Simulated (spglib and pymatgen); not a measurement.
Space group C2/m (No. 12); a = 10.0062 Å, b = 10.8451 Å, c = 7.2790 Å, α = 90.00°, β = 127.03°, γ = 90.00°

```
atom  site  symmetry       x       y       z
----  ----  --------  ------  ------  ------
Er      4g         2  0.0000  0.3010  0.0000
Ag      4i         m  0.3186  0.0000  0.4781
W       4i         m  0.2874  0.5000  0.0281
W       4h         2  0.5000  0.3365  0.5000
O       4i         m  0.0219  0.0000  0.3409
O       8j         1  0.1704  0.1301  0.0894
O       4i         m  0.4469  0.0000  0.1396
O       8j         1  0.2704  0.3741  0.2397
O       8j         1  0.0475  0.2645  0.3479
```

**Question.** Expand the sites to the full conventional cell.

**Answer.** 48 atoms, in fractional coordinates:

```json
[
 {"atom": "Er", "x": "0.0000", "y": "0.3010", "z": "0.0000"},
 {"atom": "Er", "x": "0.0000", "y": "0.6990", "z": "0.0000"},
 {"atom": "Er", "x": "0.5000", "y": "0.1990", "z": "0.0000"},
 {"atom": "Er", "x": "0.5000", "y": "0.8010", "z": "0.0000"},
 {"atom": "Ag", "x": "0.1814", "y": "0.5000", "z": "0.5219"},
 {"atom": "Ag", "x": "0.3186", "y": "0.0000", "z": "0.4781"},
 {"atom": "Ag", "x": "0.6814", "y": "0.0000", "z": "0.5219"},
 {"atom": "Ag", "x": "0.8186", "y": "0.5000", "z": "0.4781"},
 {"atom": "W", "x": "0.2126", "y": "0.0000", "z": "0.9719"},
 {"atom": "W", "x": "0.2874", "y": "0.5000", "z": "0.0281"},
 {"atom": "W", "x": "0.7126", "y": "0.5000", "z": "0.9719"},
 {"atom": "W", "x": "0.7874", "y": "0.0000", "z": "0.0281"},
 {"atom": "W", "x": "0.0000", "y": "0.1635", "z": "0.5000"},
 {"atom": "W", "x": "0.0000", "y": "0.8365", "z": "0.5000"},
 {"atom": "W", "x": "0.5000", "y": "0.3365", "z": "0.5000"},
 {"atom": "W", "x": "0.5000", "y": "0.6635", "z": "0.5000"},
 {"atom": "O", "x": "0.0219", "y": "0.0000", "z": "0.3409"},
 {"atom": "O", "x": "0.4781", "y": "0.5000", "z": "0.6591"},
 {"atom": "O", "x": "0.5219", "y": "0.5000", "z": "0.3409"},
 {"atom": "O", "x": "0.9781", "y": "0.0000", "z": "0.6591"},
 {"atom": "O", "x": "0.1704", "y": "0.1301", "z": "0.0894"},
 {"atom": "O", "x": "0.1704", "y": "0.8699", "z": "0.0894"},
 {"atom": "O", "x": "0.3296", "y": "0.3699", "z": "0.9106"},
 {"atom": "O", "x": "0.3296", "y": "0.6301", "z": "0.9106"},
 {"atom": "O", "x": "0.6704", "y": "0.3699", "z": "0.0894"},
 {"atom": "O", "x": "0.6704", "y": "0.6301", "z": "0.0894"},
 {"atom": "O", "x": "0.8296", "y": "0.1301", "z": "0.9106"},
 {"atom": "O", "x": "0.8296", "y": "0.8699", "z": "0.9106"},
 {"atom": "O", "x": "0.0531", "y": "0.5000", "z": "0.8604"},
 {"atom": "O", "x": "0.4469", "y": "0.0000", "z": "0.1396"},
 {"atom": "O", "x": "0.5531", "y": "0.0000", "z": "0.8604"},
 {"atom": "O", "x": "0.9469", "y": "0.5000", "z": "0.1396"},
 {"atom": "O", "x": "0.2296", "y": "0.1259", "z": "0.7603"},
 {"atom": "O", "x": "0.2296", "y": "0.8741", "z": "0.7603"},
 {"atom": "O", "x": "0.2704", "y": "0.3741", "z": "0.2397"},
 {"atom": "O", "x": "0.2704", "y": "0.6259", "z": "0.2397"},
 {"atom": "O", "x": "0.7296", "y": "0.3741", "z": "0.7603"},
 {"atom": "O", "x": "0.7296", "y": "0.6259", "z": "0.7603"},
 {"atom": "O", "x": "0.7704", "y": "0.1259", "z": "0.2397"},
 {"atom": "O", "x": "0.7704", "y": "0.8741", "z": "0.2397"},
 {"atom": "O", "x": "0.0475", "y": "0.2645", "z": "0.3479"},
 {"atom": "O", "x": "0.0475", "y": "0.7355", "z": "0.3479"},
 {"atom": "O", "x": "0.4525", "y": "0.2355", "z": "0.6521"},
 {"atom": "O", "x": "0.4525", "y": "0.7645", "z": "0.6521"},
 {"atom": "O", "x": "0.5475", "y": "0.2355", "z": "0.3479"},
 {"atom": "O", "x": "0.5475", "y": "0.7645", "z": "0.3479"},
 {"atom": "O", "x": "0.9525", "y": "0.2645", "z": "0.6521"},
 {"atom": "O", "x": "0.9525", "y": "0.7355", "z": "0.6521"}
]
```

The structure is the DFT-relaxed one (GGA, GGA+U or r2SCAN) of Materials Project entry mp-17335. Worked out with spglib and pymatgen to 0.01 Å.
